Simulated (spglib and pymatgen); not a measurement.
```cif
data_Al6Tm2
_chemical_formula_sum 'Tm2 Al6'
_space_group_name_H-M_alt 'P63/mmc'
_space_group_IT_number 194
_space_group_name_Hall '-P 6c 2c'
_cell_length_a 6.14526
_cell_length_b 6.14526
_cell_length_c 4.59077
_cell_angle_alpha 90.000
_cell_angle_beta 90.000
_cell_angle_gamma 120.000
loop_
_atom_site_label
_atom_site_type_symbol
_atom_site_symmetry_multiplicity
_atom_site_Wyckoff_symbol
_atom_site_fract_x
_atom_site_fract_y
_atom_site_fract_z
_atom_site_occupancy
Tm1 Tm 2 d 0.66667 0.33333 0.25000 1
Al1 Al 6 h 0.14856 0.29711 0.25000 1
```

Problem. Decompose the zone-centre vibrations into irreducible representations and say which are IR or Raman active.

Solution. Point group 6/mmm, 8 atoms in the primitive cell, 24 modes. Γ = A1g + A2g + 2B1g + E1g + 3E2g + 2A2u + B1u + B2u + 3E1u + E2u. Acoustic: A2u + E1u. IR active: A2u + 2E1u. Raman active: A1g + E1g + 3E2g. Silent: A2g + 2B1g + B1u + B2u + E2u. (Labels as in phonopy's character tables, standard setting.)

The structure is the DFT-relaxed one (GGA, GGA+U or r2SCAN) of Materials Project entry mp-979040. Worked out with spglib and pymatgen to 0.01 Å.
